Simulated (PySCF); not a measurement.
Sb(F)(TeH)2 (FH2SbTe2), SMILES [F][Sb]([TeH])[TeH].

The structure is a stationary point at B3LYP-D3(BJ)/def2-SVP. The def2 effective core potentials stand for the cores of Sb, Te; spin–orbit coupling is left out.

Two levels are set side by side: PBE/def2-TZVP (PySCF) and HF/def2-TZVP (PySCF). Same geometry, gas phase. Differences are taken from unrounded values.

```tsv
quantity	HF	PBE	PBE minus HF
orbital gap (eV)	9.61	3.00	-6.61
highest occupied level (eV)	-8.88	-5.66	3.22
lowest empty level (eV)	0.73	-2.66	-3.39
dipole moment (D)	2.68	2.21	-0.46
mean polarisability (bohr³)	121.9	127.9	6.0
```

Without exact exchange PBE keeps part of each electron's self-repulsion, which lifts occupied levels and narrows the gap. PBE's more diffuse valence density responds more strongly to a field. Differences between two approximate levels are no errors against the true value.

Rough cost on one machine, each run with all the roots and properties that it gave: HF against PBE about 1/2.
